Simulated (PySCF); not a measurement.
Gas-phase reaction: 2 InCl2 + 5 H2 → 2 InH3 + 4 HCl

Method: PySCF energies plus ideal-gas RRHO corrections (1 bar). † marks an energy on the PBE0/def2-TZVP geometry and frequencies. CCSD(T) freezes the core. Open shells (unrestricted): InCl2 (multiplicity 2); the rest are closed-shell singlets. In: scalar-relativistic def2 core potential, no spin-orbit coupling. InCl2, InH3: computed as isolated molecules; such fragments, hydroxides, amides, oligomers or adducts are transient or little studied in the gas. CCSD(T) isn't extrapolated to the basis-set limit.

CCSD(T)/def2-SVP† gives ΔH°(298 K) = 263 kJ.

**Question.** What do PBE0/def2-QZVP†, ωB97X-V/def2-TZVP†, ωB97M-V/def2-TZVP† give?

**Answer.** PBE0/def2-QZVP†: 281 kJ; ωB97X-V/def2-TZVP†: 273 kJ; ωB97M-V/def2-TZVP†: 282 kJ. For scale, ΔH°(298 K) is 263 kJ at this level, 282 kJ at ωB97M-V/def2-TZVP†, and runs from 236 to 413 kJ over the 18 levels computed.
